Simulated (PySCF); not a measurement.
CH6GeO.

```xyz
9

Ge    -0.0984     0.3354     0.0867
C      1.6641    -0.5238     0.1227
O     -1.3389    -0.7879    -0.5667
H     -0.1301     1.5183    -0.8972
H     -0.5059     0.7923     1.5113
H      1.6631    -1.3900     0.8019
H      2.4259     0.1909     0.4720
H      1.9365    -0.8665    -0.8865
H     -1.5140    -1.5327     0.0225
```
Charge 0, spin multiplicity 1.

The structure is a stationary point at B3LYP-D3(BJ)/def2-SVP. The values are those of a single conformer.

Computed with B3LYP/pcSseg-1 (PySCF). Non-relativistic, no solvent.

Computed absolute GIAO shielding of each atom: isotropic value and principal components (ppm):
```csv
atom,σ(iso),σ11,σ22,σ33,span
Ge1,1302.4,1139.5,1291.1,1476.7,337.2
C2,176.6,163.2,180.2,186.4,23.3
O3,319.6,282.3,323.0,353.4,71.1
H4,26.4,20.2,22.0,36.9,16.7
H5,26.1,19.8,21.8,36.6,16.7
H6,30.9,26.7,28.4,37.5,10.8
H7,31.1,26.8,27.9,38.7,11.9
H8,30.6,26.4,28.1,37.5,11.1
H9,31.6,22.8,27.3,44.8,22.0
```
